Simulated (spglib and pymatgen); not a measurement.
This cell was written in a non-standard basis with a shifted origin.

```cif
data_C3Dy2Fe17
_chemical_formula_sum 'C3 Dy2 Fe17'
_space_group_name_H-M_alt 'P 1'
_space_group_IT_number 1
_cell_length_a 8.62031
_cell_length_b 6.50017
_cell_length_c 6.50017
_cell_angle_alpha 96.929
_cell_angle_beta 90.000
_cell_angle_gamma 131.536
loop_
_space_group_symop_operation_xyz
  'x, y, z'
loop_
_atom_site_label
_atom_site_type_symbol
_atom_site_fract_x
_atom_site_fract_y
_atom_site_fract_z
_atom_site_occupancy
C1 C 0.61133 0.59361 0.62174 1
C2 C 0.61133 0.09361 0.12174 1
C3 C 0.11133 0.59361 0.62174 1
Dy1 Dy 0.76962 0.41019 0.46345 1
Dy2 Dy 0.45304 0.77703 0.78003 1
Fe1 Fe 0.11133 0.81057 0.83869 1
Fe2 Fe 0.11133 0.37666 0.40478 1
Fe3 Fe 0.39437 0.09361 0.12174 1
Fe4 Fe 0.11133 0.59361 0.12174 1
Fe5 Fe 0.96706 0.29345 0.77763 1
Fe6 Fe 0.45544 0.29345 0.77763 1
Fe7 Fe 0.82828 0.81057 0.83869 1
Fe8 Fe 0.39437 0.37666 0.40478 1
Fe9 Fe 0.82828 0.09361 0.12174 1
Fe10 Fe 0.61133 0.59361 0.12174 1
Fe11 Fe 0.76722 0.40539 0.97747 1
Fe12 Fe 0.11133 0.09361 0.62174 1
Fe13 Fe 0.01538 0.90171 0.21769 1
Fe14 Fe 0.20728 0.28551 0.02579 1
Fe15 Fe 0.45544 0.78183 0.26601 1
Fe16 Fe 0.76722 0.89377 0.46585 1
Fe17 Fe 0.25560 0.89377 0.46585 1
```

Task: Determine the space group and list the independent atoms.

Result: Trigonal, point group -3m, Pearson symbol hR22; the primitive cell holds 22 atoms. Sites, in one of the equivalent choices of origin:

Space group R-3m, hexagonal axes (No. 166); a = b = 8.620 Å, c = 12.544 Å, α = β = 90.00°, γ = 120.00°

```tsv
atom	site	symmetry	x	y	z
Dy	6c	3m	0.0000	0.0000	0.3417
Fe	9d	.2/m	0.5000	0.5000	0.5000
Fe	18f	.2	0.0000	0.2830	0.0000
Fe	18h	.m	0.5039	0.0077	0.1520
Fe	6c	3m	0.0000	0.0000	0.0959
C	9e	.2/m	0.0000	0.5000	0.0000
```

Structure: Materials Project mp-1190738, relaxed with DFT. Worked out with spglib and pymatgen to 0.01 Å.
